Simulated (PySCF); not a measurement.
Gas-phase reaction: Na2Br2 ⇌ 2 Na + Br2

Computed with PySCF (xtb for GFN2) and rigid-rotor harmonic-oscillator thermochemistry at 1 bar. † marks an energy on the PBE0/def2-TZVP geometry and frequencies; other levels use their own. Open shells (unrestricted): Na (multiplicity 2); the rest are closed-shell singlets. GFN2 has no spin-polarisation term. Br: all electrons, no relativistic terms.

ωB97M-V/def2-TZVP† gives ΔH°(298 K) = 721 kJ.

What do PBE0/def2-TZVP, ωB97X-V/def2-TZVP†, GFN2-xTB give?

PBE0/def2-TZVP: 683 kJ; ωB97X-V/def2-TZVP†: 724 kJ; GFN2-xTB: 739 kJ. For scale, ΔH°(298 K) is 721 kJ at this level, 724 kJ at ωB97X-V/def2-TZVP†, and runs from 652 to 739 kJ over the 20 levels computed.
